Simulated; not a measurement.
Species: C4H11Ge, net charge -1, singlet state. It need not be the lowest isomer of its formula. Whether it binds its extra electron was not tested at this geometry. 
Geometry from a B3LYP-D3(BJ)/def2-TZVP optimisation:
```xyz
16

C     -0.4210    -1.2090    -1.5656
Ge    -0.0131    -0.0909    -0.1050
C     -0.0221     1.8464    -0.6231
C     -1.3761    -0.2470     1.3577
C      1.7230    -0.1965     0.9702
H     -0.4726    -2.2662    -1.2783
H      0.2892    -1.0885    -2.3926
H      0.1635     2.4934     0.2393
H     -0.9867     2.1068    -1.0628
H      0.7534     2.0387    -1.3695
H     -2.3701    -0.0319     0.9608
H     -1.3836    -1.2650     1.7564
H     -1.1632     0.4423     2.1799
H      1.8253    -1.1943     1.4063
H      2.5769    -0.0323     0.3068
H      1.7626     0.5430     1.7789
```
Charge -1, spin multiplicity 1.

Parts of the frozen-core correlation energy in aug-cc-pVTZ (hartree). Frozen orbitals: 18; correlated occupied orbitals by spin: 16 and 16; virtual: 462 and 462. Spin-orbit coupling is left out. No relativistic terms.

| term | value |
|---|---|
| reference (HF) | -2233.28830 |
| MP2 opposite-spin | [?] |
| MP2 same-spin | [?] |
| CCSD correlation | [?] |
| (T) | -0.04074 |
| T1 diagnostic | 0.012 |
| largest doubles amplitude | 0.012 |

Question: What belongs in the gaps?

Answer: 
- MP2 opposite-spin, value: -0.68904
- MP2 same-spin, value: -0.19049
- CCSD correlation, value: -0.93472
